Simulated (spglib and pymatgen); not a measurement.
Total pair distribution g(r) of the ideal crystal, all pairs weighted alike, broadened by a Gaussian of σ = 0.08 Å:

| r (Å) | g(r) |
|---|---|
| 1.8 | 0.00 |
| 1.9 | 0.16 |
| 2.0 | 1.24 |
| 2.1 | 2.07 |
| 2.2 | 0.73 |
| 2.3 | 0.13 |
| 2.4 | 0.73 |
| 2.5 | 1.47 |
| 2.6 | 0.62 |
| 2.7 | 0.07 |
| 2.8 | 0.36 |
| 2.9 | 1.74 |
| 3.0 | 1.77 |
| 3.1 | 1.00 |
| 3.2 | 2.94 |
| 3.3 | 2.84 |
| 3.4 | 0.95 |
| 3.5 | 1.38 |
| 3.6 | 1.03 |
| 3.7 | 0.17 |
| 3.8 | 0.16 |
| 3.9 | 1.05 |
| 4.0 | 1.48 |
| 4.1 | 0.60 |
| 4.2 | 0.28 |
| 4.3 | 0.08 |
| 4.4 | 0.10 |
| 4.5 | 0.86 |
| 4.6 | 1.73 |
| 4.7 | 0.75 |
| 4.8 | 0.09 |
| 4.9 | 0.40 |
| 5.0 | 1.49 |
| 5.1 | 1.58 |
| 5.2 | 1.50 |
| 5.3 | 1.07 |
| 5.4 | 1.17 |
| 5.5 | 1.71 |
| 5.6 | 2.50 |
| 5.7 | 2.13 |
| 5.8 | 1.30 |
| 5.9 | 0.42 |
| 6.0 | 0.03 |

Question: Which structure gives this pair distribution?
(A) Cs2AgMoF6, Fm-3m (No. 225), a = b = c = 9.1785 Å, α = β = γ = 90.00°
(B) Cs2HgMoF6, Fm-3m (No. 225), a = b = c = 10.0080 Å, α = β = γ = 90.00°
(C) Cs2KMoF6, Fm-3m (No. 225), a = b = c = 9.4147 Å, α = β = γ = 90.00°
(D) Cs2NaMoF6, Fm-3m (No. 225), a = b = c = 8.8204 Å, α = β = γ = 90.00°

Answer: A, Cs2AgMoF6, Fm-3m (No. 225), a = b = c = 9.1785 Å, α = β = γ = 90.00°

Other candidates: Cs2NaMoF6, DFT-relaxed, Materials Project mp-1110968; Cs2KMoF6, DFT-relaxed, Materials Project mp-557133; Cs2HgMoF6, DFT-relaxed, Materials Project mp-1113177.

Coordinates from mp-1113226 of the Materials Project (computed, not measured). (spglib and pymatgen; tolerance 0.01 Å.)
